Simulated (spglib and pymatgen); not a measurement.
# V₃Ga₂ structure problem

Space group P4₁32 (No. 213); a = b = c = 6.5462 Å, α = β = γ = 90.00°

```tsv
atom	site	symmetry	x	y	z
V	12d	..2	0.1250	0.2066	0.4566
Ga	8c	.3.	0.0621	0.0621	0.0621
```

### Question
Compute the powder pattern for Ag Kα radiation (λ = 0.560885 Å).

### Answer
Simulated powder pattern, Ag Kα, λ = 0.560885 Å (kinematic, ideal powder, no thermal factors, no anomalous dispersion; the 30 strongest lines at most, above 1 %, up to 2θ = 30°):

```json
[
 {"2θ (°)": "6.95", "d (Å)": "4.629", "I/Imax (%)": "8.0", "hkl": "(110)"},
 {"2θ (°)": "8.51", "d (Å)": "3.779", "I/Imax (%)": "8.1", "hkl": "(111)"},
 {"2θ (°)": "13.92", "d (Å)": "2.314", "I/Imax (%)": "3.8", "hkl": "(220)"},
 {"2θ (°)": "14.77", "d (Å)": "2.182", "I/Imax (%)": "100", "hkl": "(221)"},
 {"2θ (°)": "15.57", "d (Å)": "2.070", "I/Imax (%)": "56", "hkl": "(310)"},
 {"2θ (°)": "16.34", "d (Å)": "1.974", "I/Imax (%)": "26", "hkl": "(311)"},
 {"2θ (°)": "17.77", "d (Å)": "1.816", "I/Imax (%)": "3.4", "hkl": "(320)"},
 {"2θ (°)": "18.45", "d (Å)": "1.750", "I/Imax (%)": "16", "hkl": "(321)"},
 {"2θ (°)": "20.35", "d (Å)": "1.588", "I/Imax (%)": "5.7", "hkl": "(410)+(322)"},
 {"2θ (°)": "20.94", "d (Å)": "1.543", "I/Imax (%)": "5.3", "hkl": "(411)+(330)"},
 {"2θ (°)": "22.09", "d (Å)": "1.464", "I/Imax (%)": "4.9", "hkl": "(420)"},
 {"2θ (°)": "24.23", "d (Å)": "1.336", "I/Imax (%)": "1.3", "hkl": "(422)"},
 {"2θ (°)": "25.24", "d (Å)": "1.284", "I/Imax (%)": "32", "hkl": "(431)+(510)"},
 {"2θ (°)": "25.72", "d (Å)": "1.260", "I/Imax (%)": "5.8", "hkl": "(511)+(333)"},
 {"2θ (°)": "26.68", "d (Å)": "1.216", "I/Imax (%)": "26", "hkl": "(432)+(520)"},
 {"2θ (°)": "27.14", "d (Å)": "1.195", "I/Imax (%)": "6.0", "hkl": "(521)"},
 {"2θ (°)": "28.93", "d (Å)": "1.123", "I/Imax (%)": "1.8", "hkl": "(433)+(530)"},
 {"2θ (°)": "29.36", "d (Å)": "1.107", "I/Imax (%)": "4.2", "hkl": "(531)"},
 {"2θ (°)": "29.79", "d (Å)": "1.091", "I/Imax (%)": "10", "hkl": "(442)"}
]
```

The structure is the DFT-relaxed one (GGA, GGA+U or r2SCAN) of Materials Project entry mp-1189774. (spglib and pymatgen; tolerance 0.01 Å.)
